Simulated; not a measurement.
# (TiN)2(TiC)1 [001] superlattice, started as rocksalt type: from the cell to its phonons

The cell of (TiN)2(TiC)1 [001] superlattice, started as rocksalt type is at rest. What are its phonons?

Calculated with an electronic-structure code; DFT LDA, scalar-relativistic, plane waves, PAW.

The structure was built from a prototype and need not be the compound's stable phase.

## (1) Starting point

The structure is tetragonal, space group I4/mmm (No. 139). The conventional cell has a = 2.965 Å, b = 2.965 Å, c = 12.643 Å, α = 90.00°, β = 90.00°, γ = 90.00°. Nearest to C lie 6 Ti at 2.08 to 2.10 Å. Nearest to N lie 6 Ti at 2.10 to 2.12 Å. Ti has 1 C at 2.08 Å and 5 N at 2.10 to 2.12 Å nearest. Nearest to Ti lie 4 C at 2.10 Å and 2 N at 2.12 Å. Farther neighbours and most contacts between anions are not listed.

## (2) Modes at Γ

The cell comes from relaxations at this level that are not shown. The zone centre is the only wavevector solved here; it holds the modes that light can see, as far as symmetry allows. No field response is asked, since the mesh shows no gap.

input.yaml reads:

```yaml
crystal:
  lattice:
    - [2.0967936847, 2.0967936847, 0.0]
    - [-2.0967936847, 2.0967936847, 0.0]
    - [2.0967936847, 0.0, 6.3216381511]
  atoms:
    - { symbol: C, position: [0.1666666667, 0.8333333333, 0.6666666667] }
    - { symbol: "N", position: [0.4990210736, 0.5009789264, 0.0019578529] }
    - { symbol: "N", position: [0.8343122598, 0.1656877402, 0.3313754805] }
    - { symbol: Ti, position: [0.0018182415, -0.0018182415, -0.003636483] }
    - { symbol: Ti, position: [0.3315150918, 0.6684849082, 0.3369698163] }
    - { symbol: Ti, position: [0.6666666667, 0.3333333333, 0.6666666667] }
kpoints:
  mp_grid: { grid: [12, 12, 12] }
hamiltonian:
  xc: lda
scf:
  occupations: { method: methfessel_paxton, width: 0.2 }
output:
  eigenvalues: true
phonons:
  method: dfpt
```

On the command line:

```sh
> dft run input.yaml --threads 4 --pin off --max-ram 14336MiB --backend cpu --events-out ev --progress --plain --runs-dir out
```

Numbers of over 12 decimals in the logs are rounded to 6 here.

Output:

```text
Warning: crystal.symmetry: narrowed to the stabiliser of the run's FFT grids — unitary ops 16 → 4. A phonons.method: dfpt run fills in the rows of the dynamical matrix that it does not solve by its symmetry operations, which is exact only for operations that map its FFT grids onto themselves: filled in by any other, the frequencies could depend on the order in which like atoms are typed, or, by more than the grids' own error, on where the crystal sits among the grids' points. Excluded: 12 operations. The run can therefore solve more perturbations, solve them on more k-points, or both, and cost more. [rest of the remark cut]
Engine: dft, aarch64-unknown-linux-gnu
Pseudopotentials: kind: paw
Pseudopotential: C, paw, valence charge 4, recommended cutoff 420 eV (normal), C.paw
Pseudopotential: N, paw, valence charge 5, recommended cutoff 420 eV (normal), N.paw
Pseudopotential: Ti, paw, valence charge 12, recommended cutoff 420 eV (normal), Ti.paw
Functional definition: SPW92
  exchange = slater_x
  correlation = pw_c
Crystal: 6 atoms, lattice volume = 55.587 Å³
Basis set: ecut = 420 eV, 1049 PW (Γ), exchange–correlation on 48×48×90 points (8 copies of the dense FFT grid, shifted against one another)
Bands: 31, of which v1, the nominal top of the filled ones, is band 25 counted from 1 (24 counted from 0)
Symmetry: 16 space group operations
k-points: 476 of 1728 (irreducible under 2 space group operations, time reversal used)
Non-local potential: C, projectors of the file, l = 0: 2, l = 1: 2, l = 2: 1
Non-local potential: N, projectors of the file, l = 0: 2, l = 1: 2, l = 2: 1
Non-local potential: Ti, projectors of the file, l = 0: 3, l = 1: 2, l = 2: 3, l = 3: 1
PAW form: soft (Blöchl's): semilocal exchange-correlation on the pseudo side does not see the compensation charge
PAW frozen core: C, regenerated for the run's functional, and the local potential with it (the file was generated under x = pbe(κ = 0.804, μ = 0.219515), c = pbe(β = 0.066725))
PAW frozen core: N, regenerated for the run's functional, and the local potential with it (the file was generated under x = pbe(κ = 0.804, μ = 0.219515), c = pbe(β = 0.066725))
PAW frozen core: Ti, regenerated for the run's functional, and the local potential with it (the file was generated under x = pbe(κ = 0.804, μ = 0.219515), c = pbe(β = 0.066725))
PAW one-centre angular grid: C, 110 points (default); XC on 64 Gauss nodes
PAW one-centre angular grid: N, 110 points (default); XC on 64 Gauss nodes
PAW one-centre angular grid: Ti, 590 points (default); XC on 64 Gauss nodes
Initial density: superposition of atomic densities (neutral atoms: chi_scale 0, normalization atom), corrected by the library's trained network
Initial wavefunctions: pseudopotential atomic-orbital guess
Functional: x = slater, c = lda
SCF iter   1: F=—  HF=-8351.731921 eV  |F-HF|=—  |Δ(HF+E_count)|=         —  Δρ=1.24e-2  dr2=1.15e-1  ethr=1.77e-3  ⟨swp⟩=5.5  Hψ=124925  notcnv=0
automatic band count: the SCF goes on with 37 bands, as 31 were too few: they end inside the smearing window of the response
preconditioner: auto → Kerker (q_TF=auto, 2.681 Å⁻¹)  [metal: Δε(μ)=0.018 eV  Ē_g=9.048 eV  σ=0.200 eV  W_gap=0.07  n_scr=20 (ndim 8)  ℏωp=25.4 eV  f_vac=0.000  D(μ)=2.11/eV (n_scr^D=20)]
SCF iter   2: F=—  HF=-8351.716512 eV  |F-HF|=—  |Δ(HF+E_count)|=   1.54e-2  S|Δr|=    0.00e0  Δρ=6.39e-3  dr2=3.57e-2  ethr=2.31e-4  ⟨swp⟩=1.0  Hψ=21420  notcnv=0
SCF iter   3: F=—  HF=-8351.710820 eV  |F-HF|=—  |Δ(HF+E_count)|=   5.69e-3  S|Δr|=    0.00e0  Δρ=9.87e-4  dr2=1.46e-3  ethr=7.14e-5  ⟨swp⟩=2.0  Hψ=18901  notcnv=0
SCF iter   4: F=—  HF=-8351.710581 eV  |F-HF|=—  |Δ(HF+E_count)|=   2.38e-4  S|Δr|=    0.00e0  Δρ=2.03e-4  dr2=8.07e-5  ethr=2.92e-6  ⟨swp⟩=2.1  Hψ=18726  notcnv=0
SCF iter   5: F=—  HF=-8351.710566 eV  |F-HF|=—  |Δ(HF+E_count)|=   1.58e-5  S|Δr|=    0.00e0  Δρ=6.16e-5  dr2=7.88e-6  ethr=1.61e-7  ⟨swp⟩=2.1  Hψ=20697  notcnv=0
SCF iter   6: F=—  HF=-8351.710563 eV  |F-HF|=—  |Δ(HF+E_count)|=   2.26e-6  S|Δr|=    0.00e0  Δρ=1.46e-5  dr2=1.68e-7  ethr=1.58e-8  ⟨swp⟩=2.0  Hψ=21070  notcnv=0
SCF iter   7: F=—  HF=-8351.710564 eV  |F-HF|=—  |Δ(HF+E_count)|=   1.63e-7  S|Δr|=    0.00e0  Δρ=3.26e-6  dr2=5.69e-9  ethr=3.37e-10  ⟨swp⟩=2.1  Hψ=25700  notcnv=0
SCF iter   8: F=—  HF=-8351.710564 eV  |F-HF|=—  |Δ(HF+E_count)|=   1.78e-9  S|Δr|=    0.00e0  Δρ=9.66e-7  dr2=5.00e-10  ethr=1.14e-11  ⟨swp⟩=2.0  Hψ=26635  notcnv=0
SCF iter   9: F=—  HF=-8351.710564 eV  |F-HF|=—  |Δ(HF+E_count)|=  1.73e-10  S|Δr|=    0.00e0  Δρ=2.14e-7  dr2=3.68e-11  ethr=1.00e-12  ⟨swp⟩=2.0  Hψ=26414  notcnv=0
SCF iter  10: F=-8351.710564 eV  HF=-8351.710564 eV  |F-HF|=1.82e-12  |Δ(HF+E_count)|=  1.27e-11  S|Δr|=    0.00e0  Δρ=4.08e-8  dr2=8.62e-13  ethr=1.00e-12  ⟨swp⟩=8.8  Hψ=68688  notcnv=0
SCF 1 converged in 10 iterations: F = -8351.710564 eV  dr2 = 8.62e-13
  greatest PAW one-centre occupation: 0.999 electrons in one spin orbital (limit 2), on the Ti atom at site 4 (counted from 0), in its partial waves of l = 0
DFPT response loops at Γ: preconditioner auto → Kerker (q_TF=auto, 2.681 Å⁻¹) (partly filled bands, converged f_vac=0.000); β = 1.00, the filter's whole step (`scf.mixing.beta` (0.50) is not read by the response loops under this deck's `scf.mixing.preconditioner`; to damp them name `kerker` or `kerker_dos`, under which they read `scf.mixing.beta`, and type it under 1.00, their step now; both keys bind the ground state too); Broyden in place of MSR1
SCF converged after 10 iterations
Stability not checked: this state was not tested for a lower state beside it, because cold or Methfessel-Paxton smearing, or corrected tetrahedra, fill the levels in a way that the test cannot read (fill_not_monotonic; see scf.lower_state_search)
Free energy (F): -8351.710564 eV
Harris-Foulkes:  -8351.710564 eV  (|F-HF|=1.82e-12)
Internal energy: -8351.708170 eV  (E = F + TS)
E sigma→0 (E₀):  -8351.709965 eV
Entropy (-TS):   -0.002394 eV (-0.399 meV/atom)
Fermi energy:    16.964650 eV
--- Per-component energies (eV) ---
  E_band       = -258.896530
  E_kinetic    = 1182.460604
  E_local      = -2272.428439  (includes V_loc(G=0)·N_el)
  E_nonlocal   = 149.878459
  E_hartree    = 914.009562
  E_xc         = -465.670059
  E_vxc        = -588.111218  (∫ρ·V_xc dr)
  E_paw        = -3322.340925  (= ΣΔE_a)
  E_vpaw       = -558.715483  (= ΣTr[D̂ρ^β])
  E_aug_tail   = 0.000414  (compensation charges beyond the density's cutoff)
  E_ewald      = -4538.818557
  E_core_change = 1.200772  (= ΣΔE_core)
  E_smearing   = -0.002394  (= −TS)
  E_closure    = 0.000000  (closes the sum)
  Σ components = -8351.710564   (vs F -8351.710564, Δ=0.00e0)
--- Band table (eV; the first three rows and the last of 476) ---
  k-point 0: bands = [... 21 lower, 14.5572, 14.6672, 16.1563, 16.6345, 16.6557, 16.6557, 16.7689, 16.7689, ... 8 higher]
  k-point 1: bands = [... 21 lower, 14.5464, 14.7786, 15.8850, 16.4707, 16.4707, 16.6101, 16.9929, 16.9929, ... 8 higher]
  k-point 2: bands = [... 21 lower, 14.5144, 14.9617, 15.3223, 16.2852, 16.2852, 16.5386, 17.2915, 17.2915, ... 8 higher]
  k-point 475: bands = [... 21 lower, 13.1336, 14.0750, 14.8836, 15.1559, 16.7121, 17.7767, 19.0200, 19.3908, ... 8 higher]
--- Phonons (Γ-DFPT): 12 representative perturbations + reference, on 476 of 1728 k-points (Σ response iterations 36) ---
  ASR residual: 1.471e-5 → 0.000e0 eV/Å²; symmetrization residual: 3.156e-6 eV/Å²
  The last average, over the group as it would stand without the narrowing to the FFT grids, took up to 4.653e-6 eV/Å² of the zone centre's force constants
  ASR residual per site (eV/Å²): 1.47e-5 1.31e-5 1.31e-5 6.46e-6 6.46e-6 1.14e-5
  Γ frequencies (cm⁻¹): 0.00 0.00 0.00 248.68 248.68 269.06 269.06 293.98 323.70 516.54 516.54 532.50 532.50 559.49 572.32 642.38 642.38 647.19
  non-analytic LO–TO correction: not included (Born effective charges unavailable; polar crystals: no LO–TO splitting at Γ)
```

The job ended after 5 min (4 threads of Arm Neoverse V1, shared host; peak memory 3.3 GiB; 18 min of CPU time).

In the SCF lines HF is the Harris–Foulkes energy and dr2 the Hartree energy of the density residual, in eV; the loop may stop once dr2 is under the threshold and the program's other checks hold. Hψ counts applications of the Hamiltonian.

Numbers from this step:

```
volume per atom                                         : 9.264 Å³
gap on the k-mesh                                       : 0 eV
sum-rule residual before enforcement                    : 1.47e-5 eV/Å²
point group                                             : 4/mmm
highest optical mode at the zone centre (no LO-TO term) : 647.2 cm⁻¹
lowest optical zone-centre mode                         : 248.7 cm⁻¹
```

Patterns of degenerate modes are one choice out of their space. The modes at Γ (shares of kinetic energy by element, %):

| mode | frequency (cm⁻¹) | symmetry | C % | N % | Ti % |
| --- | --- | --- | --- | --- | --- |
| 1 | 0.0 | acoustic | 7 | 15 | 78 |
| 2 | 0.0 | acoustic | 7 | 15 | 78 |
| 3 | 0.0 | acoustic | 7 | 15 | 78 |
| 4 | 248.7 | Eg | 0 | 11 | 89 |
| 5 | 248.7 | Eg | 0 | 11 | 89 |
| 6 | 269.1 | Eu | 7 | 3 | 90 |
| 7 | 269.1 | Eu | 7 | 3 | 90 |
| 8 | 294.0 | A1g | 0 | 0 | 100 |
| 9 | 323.7 | A2u | 0 | 1 | 99 |
| 10 | 516.5 | Eu | 1 | 81 | 18 |
| 11 | 516.5 | Eu | 1 | 81 | 18 |
| 12 | 532.5 | Eg | 0 | 89 | 11 |
| 13 | 532.5 | Eg | 0 | 89 | 11 |
| 14 | 559.5 | A2u | 3 | 77 | 20 |
| 15 | 572.3 | A1g | 0 | 100 | 0 |
| 16 | 642.4 | Eu | 85 | 0 | 15 |
| 17 | 642.4 | Eu | 85 | 0 | 15 |
| 18 | 647.2 | A2u | 90 | 7 | 3 |

Displacements in mode 4 (248.7 cm⁻¹), the largest set to 1:
```
C1   0.00  0.00  0.00
N2   0.66 -0.21  0.00
N3  -0.66  0.21  0.00
Ti4  1.00 -0.32  0.00
Ti5 -1.00  0.32  0.00
Ti6  0.00  0.00  0.00
```

Displacements in mode 6 (269.1 cm⁻¹), the largest set to 1:
```
C1   0.69  0.02  0.00
N2  -0.30 -0.01  0.00
N3  -0.30 -0.01  0.00
Ti4 -0.50 -0.01  0.00
Ti5 -0.50 -0.01  0.00
Ti6  1.00  0.03  0.00
```

Before it was imposed, the acoustic sum rule was missed by 1.5e-5 eV/Å². Small misses are needed for a sound result but don't prove that mesh and cutoff are converged. The lowest optical mode is real, 249 cm⁻¹.

## (3) Isotope substitution, element C, natural mass 12.011 amu

An isotope changes the mass and not the force constants, so no new electronic calculation is needed; the shifts show which modes move this element.

The same force constants with the mass of C changed from 12.011 to 13.003 u (phonopy, no LO-TO term). Both lists are sorted by frequency; levels can cross, so a row need not hold one and the same mode. Modes under 3 cm⁻¹ are left out. Isotope shifts, by row:

| q | rank | natural mass (cm⁻¹) | changed mass (cm⁻¹) |
| --- | --- | --- | --- |
| 0 0 0 | 4 | 248.7 | 248.7 |
| 0 0 0 | 5 | 248.7 | 248.7 |
| 0 0 0 | 6 | 269.1 | 268.3 |
| 0 0 0 | 7 | 269.1 | 268.3 |
| 0 0 0 | 8 | 294 | 294 |
| 0 0 0 | 9 | 323.7 | 323.7 |
| 0 0 0 | 10 | 516.5 | 516.3 |
| 0 0 0 | 11 | 516.5 | 516.3 |
| 0 0 0 | 12 | 532.5 | 532.5 |
| 0 0 0 | 13 | 532.5 | 532.5 |
| 0 0 0 | 14 | 559.5 | 558.7 |
| 0 0 0 | 15 | 572.3 | 572.3 |
| 0 0 0 | 16 | 642.4 | 621.2 |
| 0 0 0 | 17 | 642.4 | 621.2 |
| 0 0 0 | 18 | 647.2 | 624.7 |

A mode of this element alone would shift by -3.89 %. The highest zone-centre frequency without the field goes from 647.2 to 624.7 cm⁻¹ (-3.5 %). The product of the frequency ratios over all optical modes at Γ is 0.895; the product rule, (m/m′)^(3k/2) (M′/M)^(3/2) with k = 1 such atoms and M the mass of the cell, gives 0.895.

## (4) Another isotope, element N, natural mass 14.007 amu

The same for N, from 14.01 to 15.00 u.

The same force constants with the mass of N changed from 14.007 to 15.000 u (phonopy, no LO-TO term). Both lists are sorted by frequency; levels can cross, so a row need not hold one and the same mode. Modes under 3 cm⁻¹ are left out. Isotope shifts, by row:

| q | rank | natural mass (cm⁻¹) | changed mass (cm⁻¹) |
| --- | --- | --- | --- |
| 0 0 0 | 4 | 248.7 | 247.7 |
| 0 0 0 | 5 | 248.7 | 247.7 |
| 0 0 0 | 6 | 269.1 | 268.8 |
| 0 0 0 | 7 | 269.1 | 268.8 |
| 0 0 0 | 8 | 294 | 294 |
| 0 0 0 | 9 | 323.7 | 323.6 |
| 0 0 0 | 10 | 516.5 | 502.4 |
| 0 0 0 | 11 | 516.5 | 502.4 |
| 0 0 0 | 12 | 532.5 | 516.7 |
| 0 0 0 | 13 | 532.5 | 516.7 |
| 0 0 0 | 14 | 559.5 | 544.8 |
| 0 0 0 | 15 | 572.3 | 553 |
| 0 0 0 | 16 | 642.4 | 642.4 |
| 0 0 0 | 17 | 642.4 | 642.4 |
| 0 0 0 | 18 | 647.2 | 645.9 |

A mode of this element alone would shift by -3.37 %. The highest zone-centre frequency without the field goes from 647.2 to 645.9 cm⁻¹ (-0.2 %). The product of the frequency ratios over all optical modes at Γ is 0.827; the product rule, (m/m′)^(3k/2) (M′/M)^(3/2) with k = 2 such atoms and M the mass of the cell, gives 0.827.

## (5) Isotope substitution, element Ti, natural mass 47.867 amu

The same for Ti, from 47.87 to 49.94 u.

The same force constants with the mass of Ti changed from 47.867 to 49.945 u (phonopy, no LO-TO term). Both lists are sorted by frequency; levels can cross, so a row need not hold one and the same mode. Modes under 3 cm⁻¹ are left out. Isotope shifts, by row:

| q | rank | natural mass (cm⁻¹) | changed mass (cm⁻¹) |
| --- | --- | --- | --- |
| 0 0 0 | 4 | 248.7 | 244 |
| 0 0 0 | 5 | 248.7 | 244 |
| 0 0 0 | 6 | 269.1 | 264 |
| 0 0 0 | 7 | 269.1 | 264 |
| 0 0 0 | 8 | 294 | 287.8 |
| 0 0 0 | 9 | 323.7 | 317 |
| 0 0 0 | 10 | 516.5 | 514.6 |
| 0 0 0 | 11 | 516.5 | 514.6 |
| 0 0 0 | 12 | 532.5 | 531.2 |
| 0 0 0 | 13 | 532.5 | 531.2 |
| 0 0 0 | 14 | 559.5 | 557.1 |
| 0 0 0 | 15 | 572.3 | 572.3 |
| 0 0 0 | 16 | 642.4 | 640.5 |
| 0 0 0 | 17 | 642.4 | 640.5 |
| 0 0 0 | 18 | 647.2 | 646.9 |

A mode of this element alone would shift by -2.10 %. The highest zone-centre frequency without the field goes from 647.2 to 646.9 cm⁻¹ (-0.1 %). The product of the frequency ratios over all optical modes at Γ is 0.868; the product rule, (m/m′)^(3k/2) (M′/M)^(3/2) with k = 3 such atoms and M the mass of the cell, gives 0.868.

## (6) Outcome

| Quantity | Value |
| --- | --- |
| space group (within 0.01 Å) | I4/mmm |
| volume per atom | 9.26 Å³ |
| electronic character | no gap on this mesh |
| highest optical mode at the zone centre (no LO-TO term) | 647 cm⁻¹ |
| lowest optical zone-centre mode | 249 cm⁻¹ |
| imaginary modes at Γ (the only wavevector solved) | none |

**Reading.** The structure is stable against zone-centre distortions, since no mode there is imaginary; other wavevectors were not solved, so zone-boundary instabilities are untested. The optical modes at Γ span 249 to 647 cm⁻¹. No dispersion was computed. The highest mode in this list at Γ, 647.2 cm⁻¹, is mostly motion of C (90 % of the kinetic energy). With no gap, or one that is small against the smearing, the frequencies hang on the k mesh and the smearing, most of all near Kohn anomalies. The starting cell was built on a prototype and not taken from a measurement, so the phase need not exist. These are harmonic frequencies at zero temperature: anharmonic shifts, linewidths and thermal expansion are left out.

[Logs are printed without paths, hosts, clocks, repeated set-up lines and the standing remarks that a program may print on its own settings, such as how far it seeks lower states.]

[Hosts, paths, dates, database ids (printed as entryN), source tags and the programs' standing remarks are cut or masked in the printed files.]
